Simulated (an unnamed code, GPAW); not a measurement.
# Dielectric function and optical constants of TiPbS3 (model structure)

Aim: the dielectric function of TiPbS3 (model structure), and the optical constants that follow from it. The cell was made here by substitution or stacking, whether or not such a phase is known. It was built so: All Hf replaced by Ti and O replaced by S in the Pm-3m structure of HfPbO3. The cell is first relaxed with the unnamed code.

Method: DFT, RPBE, plane-wave PAW (GPAW data sets), scalar-relativistic, RPA, optical limit, in GPAW 26.7.0.

**1. Starting point**

It takes space group Pm-3m (No. 221, cubic). The conventional cell has a = 4.890 Å, b = 4.890 Å, c = 4.890 Å, α = 90.00°, β = 90.00°, γ = 90.00°. Pb has 12 S at 3.46 Å nearest. Nearest to Ti lie 6 S at 2.45 Å. Nearest to S lie 2 Ti at 2.45 Å. All Hf replaced by Ti and O replaced by S in the Pm-3m structure of HfPbO3. Farther neighbours and most contacts between anions are not listed.

**2. Relaxation**

The structure was built or cut out here, so it is relaxed before any spectrum is computed.

This step: DFT, RPBE, plane-wave PAW, default files, scalar-relativistic, relaxation (unnamed code).

input.yaml reads:

```yaml
crystal:
  lattice:
    - [4.89049671, 0.0, 0.0]
    - [0.0, 4.89049671, 0.0]
    - [0.0, 0.0, 4.89049671]
  atoms:
    - { symbol: Pb, position: [0.0, 0.0, 0.0] }
    - { symbol: Ti, position: [0.5, 0.5, 0.5] }
    - { symbol: S, position: [0.5, 0.5, 0.0] }
    - { symbol: S, position: [0.5, 0.0, 0.5] }
    - { symbol: S, position: [0.0, 0.5, 0.5] }
kpoints:
  mp_grid: { grid: [5, 5, 5] }
scf:
  occupations: { method: fermi_dirac, width: 0.05 }
hamiltonian:
  xc: rpbe
output:
  forces: true
  stress: true
  write_density: true
  write_potential: true
  elf: true
  volumetric_format: npy
relax:
  f_tol: 0.02
  max_steps: 50
  cell: {}
```

Run with:

```console
$ dft run input.yaml --threads 1 --pin off --max-ram 4096MiB --backend cpu --events-out ev --progress --plain --runs-dir out
```

Numbers of over 12 decimals in the logs are rounded to 6 here.

Log:

```text
Engine: dft, aarch64-unknown-linux-gnu
Pseudopotentials: kind: paw
Pseudopotential: Pb, paw, valence charge 14, recommended cutoff 420 eV (normal), Pb.paw
Pseudopotential: Ti, paw, valence charge 12, recommended cutoff 420 eV (normal), Ti.paw
Pseudopotential: S, paw, valence charge 6, recommended cutoff 420 eV (normal), S.paw
Functional definition: RPBE
  parameter kappa = 0.804
  parameter beta = 0.066725
  exchange = rpbe_x(kappa = kappa, mu = beta*pi^2/3)
  correlation = pbe_c(beta = beta)
Crystal: 5 atoms, lattice volume = 116.966 Å³
Basis set: ecut = 420 eV, 2301 PW (Γ), exchange–correlation on 72×72×72 points (8 copies of the dense FFT grid, shifted against one another)
Bands: 27, of which v1, the nominal top of the filled ones, is band 22 counted from 1 (21 counted from 0)
Symmetry: 48 space group operations
Space group: Pm-3m (ITA 221), of the structure as read, at distance tolerance 4.9e-5 Å
k-points: 10 of 125
Non-local potential: Pb, projectors of the file, l = 0: 2, l = 1: 2, l = 2: 2, l = 3: 2
Non-local potential: Ti, projectors of the file, l = 0: 3, l = 1: 2, l = 2: 3, l = 3: 1
Non-local potential: S, projectors of the file, l = 0: 2, l = 1: 2, l = 2: 2
PAW form: soft (Blöchl's): semilocal exchange-correlation on the pseudo side does not see the compensation charge
PAW frozen core: Pb, regenerated for the run's functional, and the local potential with it (the file was generated under x = pbe(κ = 0.804, μ = 0.219515), c = pbe(β = 0.066725))
PAW frozen core: Ti, regenerated for the run's functional, and the local potential with it (the file was generated under x = pbe(κ = 0.804, μ = 0.219515), c = pbe(β = 0.066725))
PAW frozen core: S, regenerated for the run's functional, and the local potential with it (the file was generated under x = pbe(κ = 0.804, μ = 0.219515), c = pbe(β = 0.066725))
PAW one-centre angular grid: Pb, 590 points (default); XC on 64 Gauss nodes
PAW one-centre angular grid: Ti, 590 points (default); XC on 64 Gauss nodes
PAW one-centre angular grid: S, 110 points (default); XC on 64 Gauss nodes
Initial density: superposition of atomic densities (neutral atoms: chi_scale 0, normalization atom), corrected by the library's trained network
Initial wavefunctions: pseudopotential atomic-orbital guess
Functional: x = rpbe, c = pbe(β = 0.066725)
SCF iter   1: F=—  HF=-17146.045038 eV  |F-HF|=—  |Δ(HF+E_count)|=         —  Δρ=9.53e-3  dr2=1.77e-1  ethr=1.77e-3  ⟨swp⟩=6.9  Hψ=1295  notcnv=0
preconditioner: auto → Resta (q_TF=auto, 2.318 Å⁻¹)  ε∞=5.2  [insulator: Δε(μ)=0.184 eV  Ē_g=10.065 eV  σ=0.050 eV  W_gap=0.72  n_scr=26 (ndim 8)  ℏωp=20.6 eV  f_vac=0.000  D(μ)=1.24/eV (n_scr^D=6)  ε∞_Penn≈5.2]
SCF iter   2: F=—  HF=-17146.030062 eV  |F-HF|=—  |Δ(HF+E_count)|=   1.50e-2  Δρ=4.38e-3  dr2=3.80e-2  ethr=4.03e-4  ⟨swp⟩=1.3  Hψ=358  notcnv=0
preconditioner: auto → Kerker (q_TF=auto, 2.318 Å⁻¹)  [metal: Δε(μ)=0.104 eV  Ē_g=10.031 eV  σ=0.050 eV  W_gap=0.46  n_scr=26 (ndim 8)  ℏωp=20.6 eV  f_vac=0.000  D(μ)=2.17/eV (n_scr^D=18)]
SCF iter   3: F=—  HF=-17146.026570 eV  |F-HF|=—  |Δ(HF+E_count)|=   3.49e-3  Δρ=7.21e-4  dr2=1.37e-3  ethr=8.63e-5  ⟨swp⟩=1.9  Hψ=310  notcnv=0
SCF iter   4: F=—  HF=-17146.026505 eV  |F-HF|=—  |Δ(HF+E_count)|=   6.49e-5  Δρ=6.34e-4  dr2=7.55e-4  ethr=3.11e-6  ⟨swp⟩=2.1  Hψ=343  notcnv=0
SCF iter   5: F=—  HF=-17146.026442 eV  |F-HF|=—  |Δ(HF+E_count)|=   6.29e-5  Δρ=1.09e-4  dr2=2.49e-5  ethr=1.72e-6  ⟨swp⟩=2.1  Hψ=299  notcnv=0
SCF iter   6: F=—  HF=-17146.026708 eV  |F-HF|=—  |Δ(HF+E_count)|=   2.66e-4  Δρ=1.97e-5  dr2=1.16e-6  ethr=5.66e-8  ⟨swp⟩=2.0  Hψ=364  notcnv=0
SCF iter   7: F=—  HF=-17146.026708 eV  |F-HF|=—  |Δ(HF+E_count)|=   4.51e-7  Δρ=1.14e-5  dr2=2.96e-7  ethr=2.63e-9  ⟨swp⟩=2.1  Hψ=490  notcnv=0
SCF iter   8: F=-17146.026708 eV  HF=-17146.026708 eV  |F-HF|=7.22e-9  |Δ(HF+E_count)|=   7.06e-8  Δρ=1.72e-6  dr2=5.55e-9  ethr=2.27e-10  ⟨swp⟩=7.7  Hψ=1588  notcnv=0
SCF 1 converged in 8 iterations: F = -17146.026708 eV  dr2 = 5.55e-9
  greatest PAW one-centre occupation: 0.999 electrons in one spin orbital (limit 2), on the Ti atom at site 1 (counted from 0), in its partial waves of l = 0
relax step   1: F+E_penalty+E_count = -17146.02670829 eV  Δ(F+E_penalty+E_count) = +0.000e0 eV  max|allowed force component| = 6.179e-29 eV/Å  Δτ_max = 0.0000 Å  P = -2.697 GPa  Ω = 116.966 Å³  (8 SCF iters, dr2 threshold 1.00e-7 eV, accepted)
Crystal: 5 atoms, lattice volume = 112.290 Å³
Basis set: ecut = 420 eV, 2109 PW (Γ), exchange–correlation on 72×72×72 points (8 copies of the dense FFT grid, shifted against one another)
Initial density: handed on by an earlier stage of this run
Initial wavefunctions: those handed on with the density
iter 1 solved again at ethr=3.53e-4 eV; its pass at ethr=3.10e-3 eV (dr2=1.55e-1 eV) is discarded
SCF iter   1: F=—  HF=-17146.082884 eV  |F-HF|=—  |Δ(HF+E_count)|=         —  Δρ=7.80e-3  dr2=1.55e-1  ethr=3.53e-4  ⟨swp⟩=1.0  Hψ=1610  notcnv=0
preconditioner: auto → Resta (q_TF=auto, 2.334 Å⁻¹)  ε∞=5.4  [insulator: Δε(μ)=0.615 eV  Ē_g=10.060 eV  σ=0.050 eV  W_gap=0.52  n_scr=26 (ndim 8)  ℏωp=21.0 eV  f_vac=0.000  D(μ)=3.57/eV (n_scr^D=26)  ε∞_Penn≈5.4]
SCF iter   2: F=—  HF=-17146.071128 eV  |F-HF|=—  |Δ(HF+E_count)|=   1.18e-2  Δρ=3.10e-3  dr2=2.76e-2  ethr=3.52e-4  ⟨swp⟩=2.0  Hψ=310  notcnv=0
SCF iter   3: F=—  HF=-17146.068663 eV  |F-HF|=—  |Δ(HF+E_count)|=   2.46e-3  Δρ=5.36e-4  dr2=2.32e-4  ethr=6.28e-5  ⟨swp⟩=1.1  Hψ=273  notcnv=0
SCF iter   4: F=—  HF=-17146.068991 eV  |F-HF|=—  |Δ(HF+E_count)|=   3.28e-4  Δρ=6.84e-5  dr2=6.63e-6  ethr=5.26e-7  ⟨swp⟩=2.0  Hψ=405  notcnv=0
SCF iter   5: F=—  HF=-17146.069002 eV  |F-HF|=—  |Δ(HF+E_count)|=   1.11e-5  Δρ=2.33e-5  dr2=1.07e-6  ethr=1.51e-8  ⟨swp⟩=2.0  Hψ=405  notcnv=0
SCF iter   6: F=-17146.069004 eV  HF=-17146.069004 eV  |F-HF|=4.80e-8  |Δ(HF+E_count)|=   1.99e-6  Δρ=5.48e-6  dr2=4.51e-8  ethr=1.14e-9  ⟨swp⟩=9.4  Hψ=1963  notcnv=0
SCF 2 converged in 6 iterations: F = -17146.069004 eV  dr2 = 4.51e-8
  Residual-converged pass: ⟨swp⟩=1.0  Hψ=310  notcnv=0  max |occ|·‖R‖ = 7.0e-9 eV (tolerance 1.0e-8 eV)  dr2=4.51e-8  dr2_onsite=2.02e-9  max |Δocc| = 4.0e-11
relax step   2: F+E_penalty+E_count = -17146.06900448 eV  Δ(F+E_penalty+E_count) = -4.230e-2 eV  max|allowed force component| = 1.750e-28 eV/Å  Δτ_max = 0.0000 Å  P = -0.080 GPa  Ω = 112.290 Å³  energy of the carried Pulay correction = +3.735e-4 eV  (6 SCF iters, dr2 threshold 5.00e-7 eV, accepted)
Crystal: 5 atoms, lattice volume = 112.153 Å³
iter 1 solved again at ethr=3.79e-7 eV; its pass at ethr=3.10e-3 eV (dr2=1.67e-4 eV) is discarded
SCF iter   1: F=—  HF=-17146.068875 eV  |F-HF|=—  |Δ(HF+E_count)|=         —  Δρ=2.50e-4  dr2=1.56e-4  ethr=3.79e-7  ⟨swp⟩=1.4  Hψ=1368  notcnv=0
preconditioner: auto → Kerker (q_TF=auto, 2.334 Å⁻¹)  [metal: Δε(μ)=0.019 eV  Ē_g=10.151 eV  σ=0.050 eV  W_gap=0.10  n_scr=26 (ndim 8)  ℏωp=21.0 eV  f_vac=0.000  D(μ)=3.13/eV (n_scr^D=18)]
SCF iter   2: F=—  HF=-17146.068867 eV  |F-HF|=—  |Δ(HF+E_count)|=   7.94e-6  Δρ=1.16e-4  dr2=4.00e-5  ethr=3.56e-7  ⟨swp⟩=1.0  Hψ=270  notcnv=0
SCF iter   3: F=—  HF=-17146.069049 eV  |F-HF|=—  |Δ(HF+E_count)|=   1.82e-4  Δρ=1.72e-5  dr2=6.54e-7  ethr=9.10e-8  ⟨swp⟩=1.1  Hψ=273  notcnv=0
SCF iter   4: F=—  HF=-17146.069048 eV  |F-HF|=—  |Δ(HF+E_count)|=   1.45e-6  Δρ=7.28e-6  dr2=9.63e-8  ethr=1.49e-9  ⟨swp⟩=2.0  Hψ=372  notcnv=0
iter 5 did not close the SCF: its close was put off for the readings that it lacked (scf_convergence_deferred on its scf_iter line)
SCF iter   5: F=-17146.069048 eV  HF=-17146.069048 eV  |F-HF|=3.02e-9  |Δ(HF+E_count)|=   2.58e-8  Δρ=1.97e-6  dr2=8.78e-9  ethr=2.19e-10  ⟨swp⟩=2.0  Hψ=366  notcnv=0
SCF iter   6: F=-17146.069048 eV  HF=-17146.069048 eV  |F-HF|=3.13e-10  |Δ(HF+E_count)|=   6.33e-9  Δρ=4.72e-7  dr2=2.26e-10  ethr=2.00e-11  ⟨swp⟩=5.2  Hψ=1569  notcnv=0
SCF 3 converged in 6 iterations: F = -17146.069048 eV  dr2 = 2.26e-10
relax step   3: F+E_penalty+E_count = -17146.06904776 eV  Δ(F+E_penalty+E_count) = -4.329e-5 eV  max|allowed force component| = 7.468e-30 eV/Å  Δτ_max = 0.0000 Å  P = +0.006 GPa  Ω = 112.153 Å³  energy of the carried Pulay correction = +3.847e-4 eV  (6 SCF iters, dr2 threshold 1.60e-8 eV, accepted)
Initial wavefunctions: pseudopotential atomic-orbital guess (no wavefunctions were taken with the density)
iter 1 solved again at ethr=5.30e-8 eV; its pass at ethr=3.10e-3 eV (dr2=2.33e-5 eV) is discarded
SCF iter   1: F=—  HF=-17146.068447 eV  |F-HF|=—  |Δ(HF+E_count)|=         —  Δρ=4.40e-5  dr2=3.67e-7  ethr=5.30e-8  ⟨swp⟩=3.4  Hψ=1997  notcnv=0
preconditioner: auto → Kerker (q_TF=auto, 2.334 Å⁻¹)  [metal: Δε(μ)=0.019 eV  Ē_g=10.154 eV  σ=0.050 eV  W_gap=0.10  n_scr=26 (ndim 8)  ℏωp=21.0 eV  f_vac=0.000  D(μ)=3.09/eV (n_scr^D=18)]
SCF iter   2: F=—  HF=-17146.068627 eV  |F-HF|=—  |Δ(HF+E_count)|=   1.80e-4  Δρ=2.25e-5  dr2=8.91e-8  ethr=8.35e-10  ⟨swp⟩=2.0  Hψ=491  notcnv=0
SCF iter   3: F=—  HF=-17146.068627 eV  |F-HF|=—  |Δ(HF+E_count)|=   1.58e-7  Δρ=3.01e-6  dr2=2.57e-9  ethr=2.03e-10  ⟨swp⟩=2.0  Hψ=466  notcnv=0
SCF iter   4: F=—  HF=-17146.068627 eV  |F-HF|=—  |Δ(HF+E_count)|=   3.64e-9  Δρ=6.44e-7  dr2=6.70e-10  ethr=5.83e-12  ⟨swp⟩=2.1  Hψ=480  notcnv=0
SCF iter   5: F=—  HF=-17146.068627 eV  |F-HF|=—  |Δ(HF+E_count)|=  3.27e-11  Δρ=1.87e-7  dr2=6.23e-11  ethr=1.52e-12  ⟨swp⟩=1.0  Hψ=270  notcnv=0
SCF iter   6: F=-17146.068627 eV  HF=-17146.068627 eV  |F-HF|=1.46e-11  |Δ(HF+E_count)|=  1.46e-11  Δρ=3.51e-8  dr2=9.17e-13  ethr=1.00e-12  ⟨swp⟩=5.3  Hψ=1157  notcnv=0
SCF 4 converged in 6 iterations: F = -17146.068627 eV  dr2 = 9.17e-13
relax step   4: F+E_penalty+E_count = -17146.06862694 eV  Δ(F+E_penalty+E_count) = +4.208e-4 eV  max|allowed force component| = 4.239e-29 eV/Å  Δτ_max = 0.0000 Å  P = +0.008 GPa  Ω = 112.153 Å³  stress off target by 7.67e-3 GPa  SCF on the basis re-selected at this cell (its energy is not comparable with the rows above)  (6 SCF iters)
basis re-selected at this cell: Δ(F+E_penalty+E_count) = +4.208e-4 eV, ΔP = +0.002 GPa vs the last step (what re-selecting the basis moved, of the pressure what is left beyond the Pulay correction that the steps carried, after the strain that the cell walked since its last selection, with what the two solves' SCF thresholds leave and, on support functions, any second-order correction that the steps lacked; it is no m [...]
SCF converged after 6 iterations
Free energy (F): -17146.068627 eV
Harris-Foulkes:  -17146.068627 eV  (|F-HF|=1.46e-11)
Internal energy: -17146.044024 eV  (E = F + TS)
E sigma→0 (E₀):  -17146.056326 eV
Entropy (-TS):   -0.024603 eV (-4.921 meV/atom)
Fermi energy:    7.982376 eV
--- Per-component energies (eV) ---
  E_band       = -279.866704
  E_kinetic    = 874.923820
  E_local      = -2597.658660  (includes V_loc(G=0)·N_el)
  E_nonlocal   = 438.396922
  E_hartree    = 1015.526426
  E_xc         = -610.618957
  E_vxc        = -515.602570  (∫ρ·V_xc dr)
  E_paw        = -13278.468081  (= ΣΔE_a)
  E_vpaw       = -510.979258  (= ΣTr[D̂ρ^β])
  E_aug_tail   = 0.000193  (compensation charges beyond the density's cutoff)
  E_ewald      = -2988.061788
  E_core_change = -0.083899  (= ΣΔE_core)
  E_smearing   = -0.024603  (= −TS)
  E_closure    = -0.000000  (closes the sum)
  Σ components = -17146.068627   (vs F -17146.068627, Δ=0.00e0)
--- Forces (eV/Å), atoms counted from 1 ---
  atom   1  Pb    -0.00000000    -0.00000000    -0.00000000
  atom   2  Ti     0.00000000     0.00000000     0.00000000
  atom   3  S     -0.00000000     0.00000000     0.00000000
  atom   4  S      0.00000000     0.00000000     0.00000000
  atom   5  S      0.00000000     0.00000000    -0.00000000
  max |Σ_I F_I| component: 6.15e-29 eV/Å
--- Stress (GPa, compression-positive) ---
        0.007670       0.000000      -0.000000
        0.000000       0.007670       0.000000
       -0.000000       0.000000       0.007670
  P = ⅓ Tr σ = 0.0077 GPa (0.077 kbar)
--- Band table (eV; the first three rows and the last of 10) ---
  k-point 0: bands = [... 18 lower, 6.7638, 7.2060, 7.2060, 7.2060, 7.9691, 7.9691, 7.9691, 9.1816, ... 1 higher]
  k-point 1: bands = [... 18 lower, 6.5602, 6.5894, 7.1339, 7.1339, 7.9808, 8.7120, 8.7120, 9.1895, ... 1 higher]
  k-point 2: bands = [... 18 lower, 6.3387, 6.5948, 7.2701, 7.2701, 8.0000, 9.1900, 9.1989, 9.3639, ... 1 higher]
  k-point 9: bands = [... 18 lower, 4.4580, 7.8336, 7.8336, 7.9435, 9.1171, 9.2562, 9.2562, 11.6192, ... 1 higher]
--- Relaxed structure (3 steps of the walk, 3 accepted, 1 SCFs on fresh bases) ---
  F+E_penalty+E_count = -17146.06862694 eV   max|allowed force component| = 4.239e-29 eV/Å   (the final SCF, on the basis selected at the relaxed cell)
  cell:  # Å, volume = 112.1528 Å³
    - [4.822476, 0, 0]
    - [0, 4.822476, 0]
    - [0, 0, 4.822476]
  atoms:
    - { symbol: Pb, position: [0, 0, 0] }
    - { symbol: Ti, position: [0.5, 0.5, 0.5] }
    - { symbol: S, position: [0.5, 0.5, 0] }
    - { symbol: S, position: [0.5, 0, 0.5] }
    - { symbol: S, position: [0, 0.5, 0.5] }
```

The job ended after 8.8 s (1 thread of Arm Neoverse V2, shared host; peak memory 0.4 GiB).

The steps of the relaxation:

```csv
step,energy less that of the first step (eV),largest force component (eV/Å),pressure (GPa),volume (Å³)
1,0.0000,0.0000,-2.70,116.97
2,-0.0423,0.0000,-0.08,112.29
3,-0.0423,0.0000,0.01,112.15
4*,-0.0419,0.0000,0.01,112.15
```

Relaxation steps marked * repeat the geometry before them on a plane-wave basis chosen anew for their cell, so energy and pressure can jump there.

Forces are held to the 48 operations that the run works with; a distortion that breaks them can't arise in this run.

```csv
"conventional cell, symmetrised",before,after,change
a (Å),4.890,4.822,-1.4 %
b (Å),4.890,4.822,-1.4 %
c (Å),4.890,4.822,-1.4 %
volume (Å³/atom),23.39,22.43,-4.1 %
```

Final coordinates:

```cif
data_structure
_symmetry_space_group_name_H-M 'P 1'
_symmetry_Int_Tables_number 1
_cell_length_a 4.8225
_cell_length_b 4.8225
_cell_length_c 4.8225
_cell_angle_alpha 90.000
_cell_angle_beta 90.000
_cell_angle_gamma 90.000
_cell_volume 112.15
loop_
_atom_site_label
_atom_site_type_symbol
_atom_site_fract_x
_atom_site_fract_y
_atom_site_fract_z
_atom_site_occupancy
Pb1 Pb 0.00000 0.00000 0.00000 1
Ti2 Ti 0.50000 0.50000 0.50000 1
S3 S 0.50000 0.50000 0.00000 1
S4 S 0.50000 0.00000 0.50000 1
S5 S 0.00000 0.50000 0.50000 1
```

The relaxation ends with a pressure of 0.01 GPa.

(Continued in part 2 of 3.)

[Machine, clock and banner lines and Python warnings are left out of the logs.]

[Logs are printed without paths, hosts, clocks, repeated set-up lines and the standing remarks that a program may print on its own settings, such as how far it seeks lower states.]

[Hosts, paths, dates, database ids (printed as entryN), source tags and the programs' standing remarks are cut or masked in the printed files.]
